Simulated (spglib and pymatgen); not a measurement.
## ZnSnSb₂ structure problem

The cell below is in an arbitrary setting: basis, origin, orientation and order of atoms are not standard.

```cif
data_Sb2SnZn
_chemical_formula_sum 'Sb2 Sn1 Zn1'
_space_group_name_H-M_alt 'P 1'
_space_group_IT_number 1
_cell_length_a 6.34365
_cell_length_b 8.92325
_cell_length_c 7.71384
_cell_angle_alpha 30.178
_cell_angle_beta 65.721
_cell_angle_gamma 90.000
loop_
_space_group_symop_operation_xyz
  'x, y, z'
loop_
_atom_site_label
_atom_site_type_symbol
_atom_site_fract_x
_atom_site_fract_y
_atom_site_fract_z
_atom_site_occupancy
Sb1 Sb 0.28006 0.10148 0.02836 1
Sb2 Sb 0.33526 0.65668 0.91796 1
Sn1 Sn 0.05766 0.87908 0.97316 1
Zn1 Zn 0.05766 0.37908 0.97316 1
```

**Question.** Determine the space group and list the independent atoms.

**Answer.** Tetragonal, point group -42m, Pearson symbol tP4; the primitive cell holds 4 atoms. Sites, in one of the equivalent choices of origin:

Space group P-4m2 (No. 115); a = b = 4.486 Å, c = 6.276 Å, α = β = γ = 90.00°

```tsv
atom	site	symmetry	x	y	z
Zn	1a	-4m2	0.0000	0.0000	0.0000
Sn	1c	-4m2	0.5000	0.5000	0.5000
Sb	2g	2mm.	0.0000	0.5000	0.2224
```

The structure is the DFT-relaxed one (GGA, GGA+U or r2SCAN) of Materials Project entry mp-1215452. By spglib and pymatgen, symprec 0.01 Å.
